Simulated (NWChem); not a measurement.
# C$_{2}$H$_{4}$O$_{3}$Si; SMILES C1C(O[Si@H]1O)=O

```xyz
10

O     -0.2220    -2.4584     0.2912
C     -0.0329    -1.2984     0.0661
C      1.2562    -0.4494     0.0143
Si     0.0602     0.9433    -0.4150
O     -0.2050     2.2049     0.6091
O     -1.0286    -0.3761    -0.2354
H      1.7827    -0.4330     0.9731
H      1.9482    -0.8065    -0.7543
H      0.0532     1.5371    -1.7632
H     -0.3223     2.0188     1.5518
```
Atoms are numbered in this order, from 1.

All runs: NWChem. Medium grid unless said otherwise, to which SCAN and Minnesota functionals are sensitive. Structure relaxed at the B3LYP/6-31G* (spherical d) level. Hybrids' shares of exact exchange are those that their runs print; pure functionals count as 0. The functionals differ in more than this share.

```
row                    share of exact exchange  highest occupied level (eV)
---------------------  -----------------------  ---------------------------
PBE/def2-SVP                              0.00                        -6.26
BLYP/def2-SVP                             0.00                        -6.08
TPSSh/def2-SVP                            0.10                        -7.01
B3LYP/def2-SVP                            0.20                        -7.58
M06-2X/def2-SVP                           0.54                        -9.44
Hartree-Fock/def2-SVP                     1.00                     withheld
```

**Question.** Fit a straight line of the last column on the one before it, predict the withheld value, and compare with the run.

**Answer.** 
1. Means of the 5 shown rows: x = 0.168, y = -7.274. Slope Σ(x − x̄)(y − ȳ)/Σ(x − x̄)² = -1.204/0.2005 = -6.008; intercept -6.265.
2. The shown rows scatter about the line by 0.121 (root mean square); the largest residual is +0.18, at BLYP/def2-SVP.
3. At x = 1.00 (Hartree-Fock/def2-SVP; beyond the shown range) the line gives -12.27.
4. The run gives -11.90, +0.37 from the line, 3.1 times the scatter.
